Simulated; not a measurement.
Input (CCSD(T)/aug-cc-pV(D+d)Z):
A basis named .json is the Basis Set Exchange file of that set.

Input for the program:
```yaml
crystal:
  periodic: [false, false, false]
  atoms:
    - {symbol: Si, position_ang: [-0.33090018, -0.00113587, 0.04276490]}
    - {symbol: F, position_ang: [-0.93079708, 1.41535415, -0.28043517]}
    - {symbol: F, position_ang: [-1.00348290, -1.05636039, -0.90850385]}
    - {symbol: F, position_ang: [-0.69092882, -0.36800522, 1.52821595]}
    - {symbol: Cl, position_ang: [1.66232245, 0.00570619, -0.21483535]}
basis:
  gaussian:
    orbitals: aug-cc-pV_D+d_Z.json
magnetization: {spin_polarized: false}
correlation: {method: ccsd_t, electrons: outside_noble_gas}
output: {forces: true}
```

End of the output:

```
integrals: 0.29 GiB planned
1275 factors; integrals over basis functions are off by at most 2.1e-4 eV
0.77 GiB of device memory are held for the factors and their scratch space
mean field: 0.76 GiB planned
mean field evaluation 1: about -28488.9914 eV, gradient 4.0e1 eV
mean field evaluation 2: about -28489.1827 eV, gradient 4.1e1 eV
mean field evaluation 4: about -28491.9538 eV, gradient 2.0e0 eV
mean field evaluation 8: about -28491.9812 eV, gradient 1.3e-1 eV
mean field evaluation 16: about -28490.8073 eV, gradient 2.4e1 eV
mean field -28491.98127824 eV, -1047.0609994169 hartree, gradient 3.5e-6 eV, S^2 0.000000; 0 other end points of the search recorded, 0 dependent functions left out
13 core orbitals not correlated
reference -28491.98127824 eV, -1047.0609994169 hartree; 16, 16 occupied and 104, 104 virtual orbitals, 1275 factors
densities: 6.69 GiB planned
second order -23.15792499 eV of doubles, -0.00000000 eV of singles
coupled cluster: 1.31 GiB planned
cycle   1  -23.08623520 eV  change    7.2e-2 eV  update   1.1e-1
cycle   2  -23.52939047 eV  change   -4.4e-1 eV  update   2.9e-2
cycle   3  -23.63525199 eV  change   -1.1e-1 eV  update   1.4e-2
cycle   4  -23.62794401 eV  change    7.3e-3 eV  update   2.3e-3
cycle   5  -23.62497890 eV  change    3.0e-3 eV  update   8.5e-4
cycle   6  -23.62530003 eV  change   -3.2e-4 eV  update   2.2e-4
cycle   7  -23.62526931 eV  change    3.1e-5 eV  update   6.7e-5
cycle   8  -23.62522524 eV  change    4.4e-5 eV  update   1.7e-5
cycle   9  -23.62522701 eV  change   -1.8e-6 eV  update   5.1e-6
perturbative correction -0.58649686 eV, -0.0215533622 hartree
the calculation of the forces begins
0.77 GiB of device memory are held for the factors and their scratch space
Total energy: -28516.19300212 eV, -1047.9507638581 hartree
Atom 0 at    -0.330900    -0.001136     0.042765 Å, force     0.739804     0.002540    -0.095611 eV/Å
Atom 1 at    -0.930797     1.415354    -0.280435 Å, force    -0.367271     0.801162    -0.179213 eV/Å
Atom 2 at    -1.003483    -1.056360    -0.908504 Å, force    -0.408387    -0.596998    -0.534489 eV/Å
Atom 3 at    -0.690929    -0.368005     1.528216 Å, force    -0.231586    -0.207621     0.843876 eV/Å
Atom 4 at     1.662322     0.005706    -0.214835 Å, force     0.267440     0.000918    -0.034563 eV/Å
Dipole moment:     0.140503     0.000482    -0.018158 e Å
```
